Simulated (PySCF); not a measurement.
Gas-phase reaction: SiH2F2 + Si2H6 = SiH2 + 2 SiH3F

Computed with PySCF and rigid-rotor harmonic-oscillator thermochemistry at 1 bar. † marks an energy on the PBE0/def2-TZVP geometry and frequencies; other levels use their own. MP2 and CCSD(T) freeze the core. All species are closed-shell singlets. MP2 isn't extrapolated to the basis-set limit; its ΔH°(298 K) is 253.1 kJ in def2-SVP and 260.4 kJ in def2-TZVPP. CCSD(T) isn't extrapolated to the basis-set limit; its ΔH°(298 K) is 237.4 kJ in def2-SVP and 248.1 kJ in def2-TZVPP. The harmonic model lacks anharmonicity and excited electronic states, which grow with temperature; levels with a mode under 35 cm⁻¹ are left out. Internal rotation in Si2H6 is treated as a harmonic vibration of one conformer, which makes the entropy rough.

ΔH° and ΔS° at 298 K: BLYP/def2-TZVP† 227 kJ, 148 J/K; CCSD(T)/def2-SVP† 237 kJ, 148 J/K; MP2/def2-TZVPP† 260 kJ, 148 J/K; PBE/def2-TZVP† 264 kJ, 148 J/K; PBE0/def2-SVP† 271 kJ, 148 J/K; PBE0/def2-TZVP 270 kJ, 148 J/K.

**Question.** With the heat capacities included, give log10 K (1 bar) at 500, 600, 1200, 1400, 1600 K from BLYP/def2-TZVP†, CCSD(T)/def2-SVP†, MP2/def2-TZVPP†, PBE/def2-TZVP†, PBE0/def2-SVP†, PBE0/def2-TZVP.

**Answer.** 
| T (K) | BLYP/def2-TZVP† | CCSD(T)/def2-SVP† | MP2/def2-TZVPP† | PBE/def2-TZVP† | PBE0/def2-SVP† | PBE0/def2-TZVP |
|---|---|---|---|---|---|---|
| 500 | -16.1 | -17.1 | -19.5 | -19.9 | -20.7 | -20.5 |
| 600 | -12.1 | -13.0 | -15.0 | -15.4 | -16.0 | -15.9 |
| 1200 | -2.5 | -3.0 | -4.0 | -4.1 | -4.5 | -4.4 |
| 1400 | -1.2 | -1.6 | -2.4 | -2.6 | -2.8 | -2.8 |
| 1600 | -0.2 | -0.6 | -1.3 | -1.4 | -1.7 | -1.6 |
